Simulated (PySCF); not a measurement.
Gas-phase reaction: 2 SnO + 4 F → SnF4 + SnO2

Computed with PySCF and rigid-rotor harmonic-oscillator thermochemistry at 1 bar. † marks an energy on the PBE0/def2-TZVP geometry and frequencies. CCSD(T) freezes the core. Open shells (unrestricted): F (multiplicity 2); the rest are closed-shell singlets. Spin-orbit splitting is ignored; it lowers the true energy and changes the entropy of F. Sn: scalar-relativistic def2 core potential, no spin-orbit coupling. SnO2: computed as isolated molecules; such fragments, hydroxides, amides, oligomers or adducts are transient or little studied in the gas. CCSD(T) isn't extrapolated to the basis-set limit. Warning, large T1 diagnostic: SnO, SnO2 (CCSD(T)/def2-TZVPP†).

BLYP/def2-TZVP† gives ΔH°(298 K) = -1378 kJ.

Task: What do ωB97M-V/def2-TZVP†, HF/def2-TZVP†, CCSD(T)/def2-TZVPP† give?

Result: ωB97M-V/def2-TZVP†: -1396 kJ; HF/def2-TZVP†: -885 kJ; CCSD(T)/def2-TZVPP†: -1346 kJ. For scale, ΔH°(298 K) is -1378 kJ at this level, -1396 kJ at ωB97M-V/def2-TZVP†, and runs from -1735 to -885 kJ over the 18 levels computed.
